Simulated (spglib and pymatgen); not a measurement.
This cell was written in a non-standard basis with a shifted origin.

```
CELL_PARAMETERS angstrom
      5.80233     3.87483     7.28932
     -1.47752    -0.96191    -9.93515
     -1.24247     4.37100    -3.67969
ATOMIC_POSITIONS crystal
  Cs 0.56090 0.32064 0.70385
  Cs 0.89423 0.40397 0.28719
  Cs 0.56090 0.82064 0.20385
  Cs 0.22756 0.23730 0.12052
  S  0.22756 0.73730 0.62052
  S  0.89423 0.90397 0.78719
```

Question: Reduce this cell to its standard setting and name the space group.

Answer: Hexagonal, point group 6/mmm, Pearson symbol hP6; the primitive cell holds 6 atoms. Sites, in one of the equivalent choices of origin:

Space group P6₃/mmc (No. 194); a = b = 5.847 Å, c = 8.223 Å, α = β = 90.00°, γ = 120.00°

```json
[
 {"atom": "Cs", "site": "2a", "symmetry": "-3m.", "x": "0.0000", "y": "0.0000", "z": "0.0000"},
 {"atom": "Cs", "site": "2d", "symmetry": "-6m2", "x": "0.6667", "y": "0.3333", "z": "0.2500"},
 {"atom": "S", "site": "2c", "symmetry": "-6m2", "x": "0.3333", "y": "0.6667", "z": "0.2500"}
]
```

The structure is the DFT-relaxed one (GGA, GGA+U or r2SCAN) of Materials Project entry mp-1077814. Analysis: spglib and pymatgen, 0.01 Å.
